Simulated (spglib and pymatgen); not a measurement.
Simulated powder pattern, Cu Kα1, λ = 1.54056 Å (kinematic, ideal powder, no thermal factors, no anomalous dispersion; the 14 strongest lines at most, above 1 %, up to 2θ = 90°):

```json
[
 {"2θ (°)": "28.67", "I/Imax (%)": "24"},
 {"2θ (°)": "32.38", "I/Imax (%)": "23"},
 {"2θ (°)": "33.02", "I/Imax (%)": "100"},
 {"2θ (°)": "43.79", "I/Imax (%)": "16"},
 {"2θ (°)": "50.79", "I/Imax (%)": "20"},
 {"2θ (°)": "58.16", "I/Imax (%)": "20"},
 {"2θ (°)": "59.37", "I/Imax (%)": "3.2"},
 {"2θ (°)": "61.53", "I/Imax (%)": "23"},
 {"2θ (°)": "61.92", "I/Imax (%)": "17"},
 {"2θ (°)": "69.26", "I/Imax (%)": "4.0"},
 {"2θ (°)": "75.20", "I/Imax (%)": "3.2"},
 {"2θ (°)": "80.81", "I/Imax (%)": "7.9"},
 {"2θ (°)": "84.10", "I/Imax (%)": "14"},
 {"2θ (°)": "89.42", "I/Imax (%)": "8.5"}
]
```

**Question.** Pick the candidate that matches the pattern.
(A) HoMg2, Fd-3m, origin choice 1 (No. 227), a = b = c = 8.4851 Å, α = β = γ = 90.00°
(B) Er5Si4, Pnma (No. 62), a = 7.3421 Å, b = 14.3730 Å, c = 7.6001 Å, α = β = γ = 90.00°
(C) Nd3Ho, I4/mmm (No. 139), a = b = 5.1708 Å, c = 10.2437 Å, α = β = γ = 90.00°
(D) HoEr3, P6₃/mmc (No. 194), a = b = 7.1844 Å, c = 5.5251 Å, α = β = 90.00°, γ = 120.00°

**Answer.** D, HoEr3, P6₃/mmc (No. 194), a = b = 7.1844 Å, c = 5.5251 Å, α = β = 90.00°, γ = 120.00°

Other candidates: Er5Si4, DFT-relaxed, Materials Project mp-568446; Nd3Ho, DFT-relaxed, Materials Project mp-976418; HoMg2, DFT-relaxed, Materials Project mp-1184860.

The structure is the DFT-relaxed one (GGA, GGA+U or r2SCAN) of Materials Project entry mp-1184779. Worked out with spglib and pymatgen to 0.01 Å.
